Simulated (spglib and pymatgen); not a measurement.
Ho₂O₃ structure problem

This cell was written in a non-standard basis with a shifted origin.

```cif
data_Ho6O9
_chemical_formula_sum 'Ho6 O9'
_space_group_name_H-M_alt 'P 1'
_space_group_IT_number 1
_cell_length_a 14.93528
_cell_length_b 7.13898
_cell_length_c 13.85265
_cell_angle_alpha 14.020
_cell_angle_beta 34.252
_cell_angle_gamma 36.683
loop_
_space_group_symop_operation_xyz
  'x, y, z'
loop_
_atom_site_label
_atom_site_type_symbol
_atom_site_fract_x
_atom_site_fract_y
_atom_site_fract_z
_atom_site_occupancy
Ho1 Ho 0.28460 0.48577 0.76859 1
Ho2 Ho 0.23490 0.48577 0.54242 1
Ho3 Ho 0.55930 0.48577 0.87597 1
Ho4 Ho 0.93436 0.48577 0.17492 1
Ho5 Ho 0.90954 0.48577 0.46964 1
Ho6 Ho 0.60900 0.48577 0.10214 1
O1 O 0.70416 0.48577 0.16762 1
O2 O 0.42195 0.48577 0.82228 1
O3 O 0.13974 0.48577 0.47694 1
O4 O 0.45214 0.48577 0.11734 1
O5 O 0.76546 0.48577 0.44955 1
O6 O 0.04561 0.48577 0.90451 1
O7 O 0.39176 0.48577 0.52722 1
O8 O 0.07844 0.48577 0.19501 1
O9 O 0.79829 0.48577 0.74005 1
```

### Question
Determine the space group and list the independent atoms.

### Answer
Monoclinic, point group 2/m, Pearson symbol mS30; the primitive cell holds 15 atoms. Sites, in one of the equivalent choices of origin:

Space group C2/m (No. 12); a = 13.8527 Å, b = 3.4590 Å, c = 8.5402 Å, α = γ = 90.00°, β = 100.17°

```csv
atom,site,symmetry,x,y,z
Ho,4i,m,0.0331,0.0000,0.8129
Ho,4i,m,0.1910,0.5000,0.1373
Ho,4i,m,0.3650,0.0000,0.5124
O,4i,m,0.3253,0.5000,0.0302
O,2b,2/m,0.0000,0.5000,0.0000
O,4i,m,0.1276,0.0000,0.2822
O,4i,m,0.2059,0.0000,0.6237
O,4i,m,0.4708,0.0000,0.3435
```

Coordinates from mp-558336 of the Materials Project (computed, not measured). (spglib and pymatgen; tolerance 0.01 Å.)
